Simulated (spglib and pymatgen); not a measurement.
**Li(CuO)2: a form to analyse**

This cell was written in a non-standard basis with a shifted origin.

```yaml
crystal:
  lattice:
    - [5.66532, 2.84847, 12.35734]
    - [5.66532, 0.00000, 12.35734]
    - [0.00000, 0.00000, -12.35734]
  atoms:
    - { symbol: Cu, position: [0.30443, 0.66824, 0.44598] }
    - { symbol: Cu, position: [0.30443, 0.66829, 0.09192] }
    - { symbol: Cu, position: [0.80443, 0.91079, 0.33442] }
    - { symbol: Cu, position: [0.80443, 0.41084, 0.49380] }
    - { symbol: Cu, position: [0.80443, 0.91084, 0.68858] }
    - { symbol: Cu, position: [0.30443, 0.16824, 0.25120] }
    - { symbol: Cu, position: [0.80443, 0.41079, 0.84786] }
    - { symbol: Cu, position: [0.30443, 0.16829, 0.60536] }
    - { symbol: Li, position: [0.30443, 0.16039, 0.91267] }
    - { symbol: Li, position: [0.30443, 0.66039, 0.76881] }
    - { symbol: Li, position: [0.80443, 0.91869, 0.02711] }
    - { symbol: Li, position: [0.80443, 0.41869, 0.17097] }
    - { symbol: O, position: [0.80443, 0.42573, 0.01359] }
    - { symbol: O, position: [0.30443, 0.65335, 0.92619] }
    - { symbol: O, position: [0.30443, 0.17237, 0.45972] }
    - { symbol: O, position: [0.30443, 0.67237, 0.24572] }
    - { symbol: O, position: [0.80443, 0.90671, 0.48006] }
    - { symbol: O, position: [0.80443, 0.92573, 0.19857] }
    - { symbol: O, position: [0.80443, 0.40671, 0.69406] }
    - { symbol: O, position: [0.30443, 0.15335, 0.74121] }
```

Problem. Reduce this cell to its standard setting and name the space group.

Solution. Orthorhombic, point group mmm, Pearson symbol oP20; the primitive cell holds 20 atoms. Sites, in one of the equivalent choices of origin:

Space group Pnma (No. 62); a = 5.665 Å, b = 2.848 Å, c = 12.357 Å, α = β = γ = 90.00°

```json
[
 {"atom": "Li", "site": "4c", "symmetry": ".m.", "x": "0.1291", "y": "0.2500", "z": "0.5719"},
 {"atom": "Cu", "site": "4c", "symmetry": ".m.", "x": "0.1213", "y": "0.2500", "z": "0.9026"},
 {"atom": "Cu", "site": "4c", "symmetry": ".m.", "x": "0.1212", "y": "0.2500", "z": "0.2567"},
 {"atom": "O", "site": "4c", "symmetry": ".m.", "x": "0.1172", "y": "0.2500", "z": "0.1070"},
 {"atom": "O", "site": "4c", "symmetry": ".m.", "x": "0.1362", "y": "0.2500", "z": "0.4075"}
]
```

Coordinates from mp-18162 of the Materials Project (computed, not measured). By spglib and pymatgen, symprec 0.01 Å.
